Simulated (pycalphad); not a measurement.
Source of the numbers: pycalphad with the COST 507 light-alloy database (1999); pressure 1 atm. These are 1990s assessments: newer ones move some temperatures and phases. Phase fractions are per mole of atoms. Diffusion is slow at the low end, where real alloys seldom reach equilibrium.

Task: Give the equilibrium state of Cr-21.13Zn (wt.%) at 400 K.

Result: 
```
T = 400.00 K, P = 101325 Pa, N = 1 mol of atoms
G = -11203 J/mol, H = 2379 J/mol, S = 33.96 J/(mol K)  (SER reference)
chemical potentials (J/mol): Cr -9796, Zn -17809
phase             fraction      x(Cr)      x(Zn)
BCC_A2              0.8109     1.0000      3e-05
CRZN13              0.1891     0.0714     0.9286
```

Task: Give the equilibrium state of Cr-21.13Zn (wt.%) at 1150 K.

Result: 
```
T = 1150.00 K, P = 101325 Pa, N = 1 mol of atoms
G = -50206 J/mol, H = 26124 J/mol, S = 66.37 J/(mol K)  (SER reference)
chemical potentials (J/mol): Cr -45455, Zn -72508
phase             fraction      x(Cr)      x(Zn)
BCC_A2              0.8157     1.0000   3.81e-05
LIQUID              0.1843     0.0472     0.9528
```

Database names, with the compositions (at.%) that they take in these runs: CRZN13: Zn 93 Cr 7. BCC_A2 is bcc.
